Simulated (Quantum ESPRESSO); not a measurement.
Electric field gradients in ZnSe

```yaml
crystal:
  lattice:
    - [3.99684, 0.00000, 0.00000]
    - [-1.99842, 3.46136, 0.00000]
    - [0.00000, 0.00000, 6.56955]
  atoms:
    - { symbol: Zn, position: [0.33333, 0.66667, 0.00052] }
    - { symbol: Zn, position: [0.66667, 0.33333, 0.50052] }
    - { symbol: Se, position: [0.33333, 0.66667, 0.37448] }
    - { symbol: Se, position: [0.66667, 0.33333, 0.87448] }
```
Geometry: a computed entry of the Materials Project; it was not checked against measured cells. It is ZnSe in P6₃mc; whether this form has been observed was not checked. Stability against distortions was not tested.

Convention: |Vzz| is the largest principal value, η_Q = (Vxx − Vyy)/Vzz, |C_Q| = |eQVzz/h|. Cores are frozen. Se had no test against all-electron runs.

Quadrupole moments taken as inputs (sizes, barn, from the tables of PySCF and pymatgen): ⁶⁷Zn 0.15.

Problem. What do the calculations give at each independent site (field gradients by a PBE PAW density (pw.x of a modified build of Quantum ESPRESSO, JTH datasets) with the all-electron reconstruction of Petrilli and co-workers, 20 Ha, k-mesh 7×7×4 through Γ)?

Solution. 
| site | site symmetry | Vzz (10²¹ V/m²) | η_Q | ∣C_Q∣ (MHz) |
|---|---|---|---|---|
| Zn (atoms 1, 2) | 3m | under 0.2 | – | under 0.70 (⁶⁷Zn) |
| Se (atoms 3, 4) | 3m | 0.76 | 0.00 | – |
